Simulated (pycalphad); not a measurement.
## Effect of Zn content in Cu-Zn

Source of the numbers: pycalphad with the COST 507 light-alloy database (1999); pressure 1 atm. No gas phase is included, though pure Zn would boil below 1062 °C. The database dates from 1999; later assessments differ in places, in temperatures and in the compounds included. Amounts are mole fractions of atoms. Kinetics are ignored, which matters at the lower temperatures.

```tsv
alloy	liquidus (°C)	first solid	solidus (°C)	phases at 227 °C
Cu-6.22Zn (at.%)	1062	fcc	1053	fcc 1.00
Cu-12.45Zn (at.%)	1035	fcc	1020	fcc 1.00
Cu-18.67Zn (at.%)	1006	fcc	984	fcc 1.00
Cu-24.9Zn (at.%)	974	fcc	947	fcc 1.00
Cu-37.35Zn (at.%)	902	bcc	896	fcc 0.74, ordered bcc (B2) 0.26
Cu-49.8Zn (at.%)	…	bcc	…	…
```

Task: Some entries are withheld; supply them.

Result: 
- Cu-49.8Zn (at.%), liquidus (°C): 867
- Cu-49.8Zn (at.%), solidus (°C): 858
- Cu-49.8Zn (at.%), phases at 227 °C: ordered bcc (B2) 1.00
